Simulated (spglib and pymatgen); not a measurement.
## BaIn2Rh: a form to analyse

Space group Cmcm (No. 63); a = 4.5103 Å, b = 11.8260 Å, c = 8.0128 Å, α = β = γ = 90.00°

```csv
atom,site,symmetry,x,y,z
Ba,4c,m2m,0.0000,0.0487,0.7500
In,8f,m..,0.0000,0.6704,0.0561
Rh,4c,m2m,0.0000,0.2167,0.2500
```

### Question
Compute the powder pattern for Cu Kα radiation (λ = 1.54184 Å).

### Answer
Simulated powder pattern, Cu Kα, λ = 1.54184 Å (kinematic, ideal powder, no thermal factors, no anomalous dispersion; the 30 strongest lines at most, above 1 %, up to 2θ = 90°):

```tsv
2θ (°)	d (Å)	I/Imax (%)	hkl
14.98	5.913	36	(020)
26.88	3.317	15	(022)
30.11	2.968	61	(130)
30.79	2.904	100	(112)
32.16	2.783	56	(131)
32.27	2.774	62	(041)
36.93	2.434	23	(023)
37.72	2.385	27	(132)
37.82	2.379	19	(042)
39.96	2.256	53	(113)
39.98	2.255	50	(200)
45.27	2.003	12	(004)
45.70	1.985	26	(133)
49.08	1.856	20	(152)
51.69	1.769	12	(062)
52.28	1.750	31	(241)
55.55	1.654	14	(223)
55.77	1.648	20	(153)
56.20	1.637	12	(242)
58.32	1.582	9.6	(170)
59.56	1.552	11	(171)
61.96	1.498	9.0	(204)
66.35	1.409	16	(045)
66.95	1.398	10	(312)
67.28	1.392	11	(262)
72.60	1.302	8.5	(313)
73.18	1.293	8.5	(083)
80.36	1.195	19	(245)
86.43	1.126	11	(175)
86.81	1.122	11	(283)
```

The structure is the DFT-relaxed one (GGA, GGA+U or r2SCAN) of Materials Project entry mp-11078. Analysis: spglib and pymatgen, 0.01 Å.
